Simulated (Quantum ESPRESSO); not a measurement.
**CuCl4: parallel moments in the primitive cell**

Does CuCl4 keep a moment from a parallel start?

Method: PBE; plane waves with SSSP 1.3 efficiency PBE potentials, no spin-orbit coupling, in Quantum ESPRESSO 7.5.

This is a report of a sequence of runs, with most program output left out.

## (1) Set-up

It takes space group I-42m (No. 121, tetragonal). Conventional cell: a = 4.865 Å, b = 4.865 Å, c = 10.469 Å, α = 90.00°, β = 90.00°, γ = 90.00°. Cu has 4 Cl at 2.19 Å nearest. Nearest to Cl lie 1 Cu at 2.19 Å. Farther neighbours and most contacts between anions are not listed.

The cell comes from Materials Project 2023-11-01, a database of computed structures, and need not be the stable phase.

The settings of this session are cheaper than careful work needs (see the inputs), so it shows what such settings give, not the properties of the crystal.

## (2) Run 1 (ferro +)

The signs are those of the starting moments on the seeded atoms, the atoms that are given a moment.

pw.in reads:

```
&CONTROL
  calculation = 'scf'
  prefix = 'pwscf'
  outdir = './tmp'
  pseudo_dir = './pseudo'
  disk_io = 'nowf'
/
&SYSTEM
  ibrav = 0
  nat = 5
  ntyp = 2
  ecutwfc = 33
  ecutrho = 264
  nbnd = 29
  occupations = 'smearing'
  smearing = 'fd'
  degauss = 0.00999582
  nspin = 2
  starting_magnetization(1) = 0.0909
  starting_magnetization(2) = 0
/
&ELECTRONS
  conv_thr = 1d-08
  electron_maxstep = 150
  mixing_beta = 0.3
/
ATOMIC_SPECIES
Cu     63.5460 Cu.paw.z_11.ld1.psl.v1.0.0-low.upf
Cl     35.4500 cl_pbe_v1.4.uspp.F.UPF
CELL_PARAMETERS bohr
  -4.5968778509    4.5968778509    9.8919924973
   4.5968778509   -4.5968778509    9.8919924973
   4.5968778509    4.5968778509   -9.8919924973
ATOMIC_POSITIONS crystal
Cu      0.0000000000    0.0000000000    0.0000000000
Cl      0.1168270000    0.1168270000    0.4956450000
Cl      0.6211820000    0.6211820000    0.5043550000
Cl      0.8831730000    0.3788180000    0.0000000000
Cl      0.3788180000    0.8831730000    0.0000000000
K_POINTS automatic
6 6 6 0 0 0
```

Started as:

```console
> OMP_NUM_THREADS=1 mpirun -n 2 pw.x -nk 2 -in pw.in > pw.out
```

The job ended after 3.4 min (2 MPI ranks of Arm Neoverse V2, shared host; peak memory 0.45 GiB).

Spin moment in the atom's sphere by atom:

| atom | spin moment in the atom's sphere (μB) |
| --- | --- |
| Cu1 | -0.0036 |
| Cl2 | -0.0016 |
| Cl3 | -0.0016 |
| Cl4 | -0.0016 |
| Cl5 | -0.0016 |

Read from the output:

| Item | Value |
| --- | --- |
| smearing term TS | 0.4902 eV |
| magnetization | -0.013 μB |
| absolute magnetization | 0.013 μB |
| final state | non-magnetic |

## (3) Run 2 (no spin polarisation)

pw.in, as its differences from that of step 2:

```diff
@@ -13,3 +13,3 @@
   ecutrho = 264
-  nbnd = 29
+  nbnd = 28
   occupations = 'smearing'
@@ -17,5 +17,2 @@
   degauss = 0.00999582
-  nspin = 2
-  starting_magnetization(1) = 0.0909
-  starting_magnetization(2) = 0
 /
```

The job ended after 42 s (2 MPI ranks; peak memory 0.36 GiB; 85 s of CPU time).

This step gave:

```yaml
smearing_term_ts: 0.4902 eV
final_state: non-magnetic (no spin polarisation)
```

## (4) What a mistake does

As a test, an input with a fault in it is run.

pw.in, as its differences from that of step 3:

```diff
@@ -13,6 +13,9 @@
   ecutrho = 264
-  nbnd = 28
+  nbnd = 29
   occupations = 'smearing'
   smearing = 'fd'
-  degauss = 0.00999582
+  degauss = 0.07349864
+  nspin = 2
+  starting_magnetization(1) = 0.0909
+  starting_magnetization(2) = 0
 /
@@ -20,3 +23,3 @@
   conv_thr = 1d-08
-  electron_maxstep = 150
+  electron_maxstep = 75
   mixing_beta = 0.3
@@ -26,6 +29,6 @@
 Cl     35.4500 cl_pbe_v1.4.uspp.F.UPF
-CELL_PARAMETERS bohr
-  -4.5968778509    4.5968778509    9.8919924973
-   4.5968778509   -4.5968778509    9.8919924973
-   4.5968778509    4.5968778509   -9.8919924973
+CELL_PARAMETERS angstrom
+  -2.4325630000    2.4325630000    5.2346170000
+   2.4325630000   -2.4325630000    5.2346170000
+   2.4325630000    2.4325630000   -5.2346170000
 ATOMIC_POSITIONS crystal
```

Wall time 86 s (2 MPI ranks); peak memory 0.45 GiB.

The run converged, but its input is faulty, so its numbers are not to be trusted.

The fault in the input: a smearing of electronvolts.

## (5) Ranking

An order is kept where moments of 0.15 μB or more survive with the typed signs; meshes match where a doubled cell samples the same k points as the first cell.

Orders:

| start | final state | typed order kept | energy over the lowest (meV a seeded atom) | largest site moment (μB) | net moment (μB a cell of the first run) | mesh matched | CPU time (s) |
| --- | --- | --- | --- | --- | --- | --- | --- |
| ferro + | non-magnetic | no | 0.1698 | 0.003649 | 0.01282 | yes | 411.9 |
| no spin polarisation | non-magnetic | - | 0 | 0 | 0 | yes | 84.8 |

## (6) Outcome

```json
{
  "state found": "non-magnetic (from ferro + and no spin polarisation)",
  "largest site moment": "0 μB"
}
```

**Reading.** The lowest state carries no moment, and no start kept one. No opposed start was run, so this says nothing of the order that the crystal takes. Energies are free energies at an electronic temperature of 1580 K, which lowers moments and differences where the moments are itinerant. No Hubbard term acts here. In such compounds local and semilocal functionals without one often delocalise the d electrons, and can shrink or lose moments and miss the size, sign and order of the couplings. The cutoff lies under the 55 Ry that these files are usually run at. The smearing term is large for its width, so states at the Fermi level are partly filled: at this level the cell is a metal or has a gap of a few widths at most.

[Logs and program files are shortened in this print: banners, set-up blocks, solver, clock and traceback lines can be left out without a mark of their own.]

[Logs are printed without paths, hosts, clocks, repeated set-up lines and the standing remarks that a program may print on its own settings, such as how far it seeks lower states.]

[Hosts, paths, dates, database ids (printed as entryN), source tags and the programs' standing remarks are cut or masked in the printed files.]

[Where a cell is said to come from a database of computed structures, the database is the Materials Project.]
